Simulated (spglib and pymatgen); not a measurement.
Simulated powder pattern, Cu Kα, λ = 1.54184 Å (kinematic, ideal powder, no thermal factors, no anomalous dispersion; the 14 strongest lines at most, above 1 %, up to 2θ = 90°):

| 2θ (°) | I/Imax (%) |
|---|---|
| 21.56 | 19 |
| 30.45 | 45 |
| 30.56 | 100 |
| 30.89 | 48 |
| 31.02 | 98 |
| 43.93 | 58 |
| 44.28 | 26 |
| 53.88 | 21 |
| 54.73 | 18 |
| 54.76 | 22 |
| 54.97 | 22 |
| 55.02 | 20 |
| 63.61 | 15 |
| 64.67 | 15 |

Problem. Pick the candidate that matches the pattern.
A. Sr2GdRuO6, C2/m (No. 12), a = 9.9726 Å, b = 5.7891 Å, c = 5.8734 Å, α = γ = 90.00°, β = 124.87°
B. Sr4FeRuO8, Cmmm (No. 65), a = 5.5980 Å, b = 12.6791 Å, c = 5.5975 Å, α = β = γ = 90.00°
C. Sr2MnRuO6, I4/m (No. 87), a = b = 5.4878 Å, c = 8.3930 Å, α = β = γ = 90.00°
D. Sr4MnRuO8, Cmmm (No. 65), a = 5.6567 Å, b = 12.4887 Å, c = 5.6563 Å, α = β = γ = 90.00°

Solution. A, Sr2GdRuO6, C2/m (No. 12), a = 9.9726 Å, b = 5.7891 Å, c = 5.8734 Å, α = γ = 90.00°, β = 124.87°

Other candidates: Sr2MnRuO6, DFT-relaxed, Materials Project mp-1218769; Sr4MnRuO8, DFT-relaxed, Materials Project mp-1218516; Sr4FeRuO8, DFT-relaxed, Materials Project mp-1218399.

The structure is the DFT-relaxed one (GGA, GGA+U or r2SCAN) of Materials Project entry mp-1080787. (spglib and pymatgen; tolerance 0.01 Å.)
